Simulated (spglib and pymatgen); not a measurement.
## Sc$_{4}$Si$_{6}$Ir$_{7}$: one structure

```
CELL_PARAMETERS angstrom
     -4.01707     4.01707     4.01707
      4.01707    -4.01707     4.01707
      4.01707     4.01707    -4.01707
ATOMIC_POSITIONS crystal
  Sc 0.00000 0.00000 0.50000
  Sc 0.00000 0.50000 0.00000
  Sc 0.50000 0.50000 0.50000
  Sc 0.50000 0.00000 0.00000
  Si 0.68193 0.68193 0.00000
  Si 0.31807 0.31807 0.00000
  Si 0.00000 0.68193 0.68193
  Si 0.00000 0.31807 0.31807
  Si 0.68193 0.00000 0.68193
  Si 0.31807 0.00000 0.31807
  Ir 0.75000 0.25000 0.50000
  Ir 0.25000 0.75000 0.50000
  Ir 0.50000 0.75000 0.25000
  Ir 0.50000 0.25000 0.75000
  Ir 0.25000 0.50000 0.75000
  Ir 0.75000 0.50000 0.25000
  Ir 0.00000 0.00000 0.00000
```

Problem. Compute the reciprocal basis b1, b2, b3 (a_i·b_j = 2π δ_ij).

Solution. rows in 1/Å:
```
0.0000  0.7821  0.7821
0.7821  0.0000  0.7821
0.7821  0.7821  0.0000
```

Zone volume 0.9566 Å⁻³.

Problem. Reduce the Γ-centred 8×8×8 Monkhorst–Pack mesh by symmetry and time reversal: how many points are left?

Solution. 29 of 512.

Problem. Which high-symmetry points and path would a band plot use?

Solution. One answer among several that fit: the path of Hinuma et al. (seekpath, lattice type cI1): Γ–H, H–N, N–Γ, Γ–P, P–H, P–N.

```tsv
point	k1	k2	k3
Γ	0.0000	0.0000	0.0000
H	0.5000	-0.5000	0.5000
N	0.0000	0.0000	0.5000
P	0.2500	0.2500	0.2500
```

Structure: Materials Project mp-1189689, relaxed with DFT. (spglib and pymatgen; tolerance 0.01 Å.)
